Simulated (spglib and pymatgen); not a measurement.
**Zn(InS$_{2}$)$_{2}$ in P-3m1**

Space group P-3m1 (No. 164); a = b = 3.924 Å, c = 26.609 Å, α = β = 90.00°, γ = 120.00°

```
atom  site  symmetry       x       y       z
----  ----  --------  ------  ------  ------
Zn      2d       3m.  0.6667  0.3333  0.4216
In      2d       3m.  0.3333  0.6667  0.1061
In      2c       3m.  0.0000  0.0000  0.2576
S       2d       3m.  0.3333  0.6667  0.4282
S       2d       3m.  0.3333  0.6667  0.1967
S       2d       3m.  0.6667  0.3333  0.0633
S       2d       3m.  0.6667  0.3333  0.3030
```

**Question.** Do the factor-group analysis of the Γ-point phonons.

**Answer.** Point group -3m, 14 atoms in the primitive cell, 42 modes. Γ = 7A1g + 7Eg + 7A2u + 7Eu. Acoustic: A2u + Eu. IR active: 6A2u + 6Eu. Raman active: 7A1g + 7Eg. Silent: none. (Labels as in phonopy's character tables, standard setting.)

Coordinates from mp-21409 of the Materials Project (computed, not measured). By spglib and pymatgen, symprec 0.01 Å.
